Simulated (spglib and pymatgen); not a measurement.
**Sc2V3Si4 in P4₁2₁2**

Space group P4₁2₁2 (No. 92); a = b = 6.6093 Å, c = 12.2383 Å, α = β = γ = 90.00°

```csv
atom,site,symmetry,x,y,z
Sc,8b,1,0.0018,0.6626,0.0302
V,4a,..2,0.3313,0.3313,0.0000
V,8b,1,0.0084,0.1566,0.1266
Si,8b,1,0.2061,0.4593,0.1859
Si,8b,1,0.1298,0.2037,0.3196
```

Q: How many optical modes are there at Γ, of which symmetry, and which show in IR and Raman spectra?

A: Point group 422, 36 atoms in the primitive cell, 108 modes. Γ = 13A1 + 14A2 + 14B1 + 13B2 + 27E. Acoustic: A2 + E. IR active: 13A2 + 26E. Raman active: 13A1 + 14B1 + 13B2 + 26E. Silent: none. (Labels as in phonopy's character tables, standard setting.)

The structure is the DFT-relaxed one (GGA, GGA+U or r2SCAN) of Materials Project entry mp-504941. Analysis: spglib and pymatgen, 0.01 Å.
